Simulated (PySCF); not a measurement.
Gas-phase reaction: SnH₃F + F₂ ⇌ SnHF₃ + H₂

Energies from PySCF (xtb for GFN2), thermal terms from the rigid-rotor harmonic-oscillator model, ideal gas at 1 bar. † marks an energy on the PBE0/def2-TZVP geometry and frequencies; other levels use their own. CCSD(T) freezes the core. All species are closed-shell singlets. Sn: scalar-relativistic def2 core potential, no spin-orbit coupling. SnH₃F, SnHF₃: computed as isolated molecules; such fragments, hydroxides, amides, oligomers or adducts are transient or little studied in the gas. CCSD(T) isn't extrapolated to the basis-set limit; its ΔH°(298 K) is -588.5 kJ in def2-SVP and -616.0 kJ in def2-TZVPP. The harmonic model lacks anharmonicity and excited electronic states, which grow with temperature; levels with a mode under 35 cm⁻¹ are left out.

```csv
level,"ΔE electronic, kJ","ΔH°(298 K), kJ","ΔS°(298 K), J/K","ΔG°(2000 K), kJ"
BLYP/def2-TZVP†,-600,-601,-24,-573
CCSD(T)/def2-SVP†,-588,-588,-24,-561
GFN2-xTB,-429,-431,-6,-440
HF/def2-TZVP†,-656,-656,-24,-629
M06-2X/def2-TZVP†,-666,-666,-24,-639
PBE/def2-TZVP†,-595,-595,-24,-567
PBE0/def2-SVP†,-569,-570,-24,-542
PBE0/def2-TZVP,-609,-610,-24,-582
r2SCAN/def2-TZVP†,-626,-626,-24,-599
ωB97M-V/def2-TZVP†,-620,-620,-24,-593
```
ΔH° is lowest at M06-2X/def2-TZVP† and highest at GFN2-xTB. No reference value is set beside these.
